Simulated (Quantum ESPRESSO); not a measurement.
# Quadrupole interaction in CaTlF3

```yaml
crystal:
  lattice:
    - [3.14921, 1.81820, 5.09126]
    - [-3.14921, 1.81820, 5.09126]
    - [0.00000, -3.63639, 5.09126]
  atoms:
    - { symbol: Ca, position: [0.99202, 0.99202, 0.99202] }
    - { symbol: Ca, position: [0.49202, 0.49202, 0.49202] }
    - { symbol: Tl, position: [0.73167, 0.73167, 0.73167] }
    - { symbol: Tl, position: [0.23167, 0.23167, 0.23167] }
    - { symbol: F, position: [0.76187, 0.29901, 0.18691] }
    - { symbol: F, position: [0.18691, 0.76187, 0.29901] }
    - { symbol: F, position: [0.29901, 0.18691, 0.76187] }
    - { symbol: F, position: [0.68691, 0.79901, 0.26187] }
    - { symbol: F, position: [0.79901, 0.26187, 0.68691] }
    - { symbol: F, position: [0.26187, 0.68691, 0.79901] }
```
The geometry is a computed Materials Project entry, not a measured one. It is CaTlF3 in R3c; whether this form has been observed was not checked. Stability against distortions was not tested.

Computed: field gradients by PBE PAW (JTH datasets; density from pw.x of a modified build of Quantum ESPRESSO, gradients reconstructed from it by a script), 22.5 Ha, k-mesh 5×5×5 through Γ.

```json
[
 {"site": "Ca (atoms 1, 2)", "site symmetry": "3", "Vzz (a.u.)": "0.056", "η_Q": "0.00", "∣C_Q∣ (MHz)": "0.54 (⁴³Ca)"},
 {"site": "Tl (atoms 3, 4)", "site symmetry": "3", "Vzz (a.u.)": "0.155", "η_Q": "0.00", "∣C_Q∣ (MHz)": "–"},
 {"site": "F (atoms 5, 6, 7, 8, 9, 10)", "site symmetry": "1", "Vzz (a.u.)": "-0.054", "η_Q": "0.90", "∣C_Q∣ (MHz)": "–"}
]
```

Quadrupole moments taken as inputs (sizes, barn, from the tables of PySCF and pymatgen): ⁴³Ca 0.0408.

Convention: |Vzz| is the largest principal value, η_Q = (Vxx − Vyy)/Vzz, |C_Q| = |eQVzz/h|. Cores are frozen. Against all-electron runs on small test molecules, this scheme's |Vzz| missed by −6 to +4 % (−29 % in KF) on F. Ca, Tl had no test against all-electron runs. Spin–orbit coupling is left out, a limit on Tl. The structure is static (0 K, no zero-point motion).
